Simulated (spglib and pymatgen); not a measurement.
# Er(CoB)4 in P4₂/nmc

Space group P4₂/nmc, origin choice 1 (No. 137); a = b = 5.0015 Å, c = 6.9670 Å, α = β = γ = 90.00°

| atom | site | symmetry | x | y | z |
|---|---|---|---|---|---|
| Er | 2a | -4m2 | 0.0000 | 0.0000 | 0.0000 |
| Co | 8g | .m. | 0.0000 | 0.2464 | 0.3619 |
| B | 8g | .m. | 0.3252 | 0.0000 | 0.3429 |

The cell is strained by +3 % along [111]; perpendicular directions and fractional coordinates are kept.

Question: Which space group has the crystal after this change?

Answer: Monoclinic, point group 2/m (order 4, from 16), Pearson symbol mS36. Sites in one of the equivalent settings:

Space group C2/c (No. 15); a = 7.182 Å, b = 7.073 Å, c = 7.071 Å, α = γ = 90.00°, β = 91.69°

```json
[
 {"atom": "Er", "site": "4e", "symmetry": "2", "x": "0.5000", "y": "0.2500", "z": "0.2500"},
 {"atom": "Co", "site": "8f", "symmetry": "1", "x": "0.1232", "y": "0.3732", "z": "0.1119"},
 {"atom": "Co", "site": "8f", "symmetry": "1", "x": "0.1232", "y": "0.1268", "z": "0.3881"},
 {"atom": "B", "site": "8f", "symmetry": "1", "x": "0.1626", "y": "0.0874", "z": "0.0929"},
 {"atom": "B", "site": "8f", "symmetry": "1", "x": "0.1626", "y": "0.4126", "z": "0.4071"}
]
```

The structure is the DFT-relaxed one (GGA, GGA+U or r2SCAN) of Materials Project entry mp-1189246. By spglib and pymatgen, symprec 0.01 Å.
